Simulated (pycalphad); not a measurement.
Computed with pycalphad from the COST 507 light-alloy database (1999), at 1 atm. These are 1990s assessments: newer ones move some temperatures and phases.

## Al-8.1Sn (at.%): equilibrium cooling sequence

```
T (K)  phases above    phases below
-----  ------------  --------------
894.2        liquid    fcc + liquid
502.4  fcc + liquid  bct (Sn) + fcc
```

Changes were sought between steps of 20 K, so a narrower field can be missed.
